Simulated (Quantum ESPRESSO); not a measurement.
```
CELL_PARAMETERS angstrom
      4.24273     0.00000     0.00000
     -2.12137     3.67431     0.00000
      0.00000     0.00000     7.68275
ATOMIC_POSITIONS crystal
  Sr 0.66667 0.33333 0.67866
  Sr 0.33333 0.66667 0.32134
  H  0.00000 0.00000 0.50000
  H  0.66667 0.33333 0.35725
  H  0.33333 0.66667 0.64275
  I  0.00000 0.00000 0.00000
```
The geometry is a computed Materials Project entry, not a measured one. It is Sr2H3I in P-3m1; whether this form has been observed was not checked. Stability against distortions was not tested.

With PBE (a modified build of Quantum ESPRESSO; gradients by PAW reconstruction on its ground state; JTH PAW datasets, 30 Ha):

```csv
quantity,PBE
Vzz I (a.u.),1.131
```

Cores are frozen. Sr, I had no test against all-electron runs. Spin–orbit coupling is left out, a limit on I. Static lattice: thermal averaging is not included.

Problem. What does the LDA, on its own JTH datasets and the same geometry, give?

Solution. 
```tsv
quantity	LDA	LDA − PBE
Vzz I (a.u.)	1.182	+0.051
```
